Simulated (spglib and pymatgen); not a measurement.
K(CoSe)2 in I4/mmm

```cif
data_Co4K2Se4
_chemical_formula_sum 'K2 Co4 Se4'
_space_group_name_H-M_alt 'I4/mmm'
_space_group_IT_number 139
_space_group_name_Hall '-I 4 2'
_cell_length_a 3.89761
_cell_length_b 3.89761
_cell_length_c 13.34054
_cell_angle_alpha 90.000
_cell_angle_beta 90.000
_cell_angle_gamma 90.000
loop_
_atom_site_label
_atom_site_type_symbol
_atom_site_symmetry_multiplicity
_atom_site_Wyckoff_symbol
_atom_site_fract_x
_atom_site_fract_y
_atom_site_fract_z
_atom_site_occupancy
K1 K 2 a 0.00000 0.00000 0.00000 1
Co1 Co 4 d 0.00000 0.50000 0.25000 1
Se1 Se 4 e 0.00000 0.00000 0.34907 1
```

### Question
What layers does a cut along (101) meet, and what is the surface unit cell?

### Answer
Surface mesh 3.898 Å × 7.217 Å, angle 105.7°, area 27.08 Å². The stacking repeats (up to a lateral shift) every 3.741 Å. Layers (atoms within 0.1 Å grouped), per mesh:

```tsv
layer	height (Å)	atoms	gap to next (Å)
1	0.00	Se	0.37
2	0.37	Co	0.94
3	1.31	K	0.94
4	2.24	Co	0.37
5	2.61	Se	1.13
```

The structure is the DFT-relaxed one (GGA, GGA+U or r2SCAN) of Materials Project entry mp-4668. (spglib and pymatgen; tolerance 0.01 Å.)
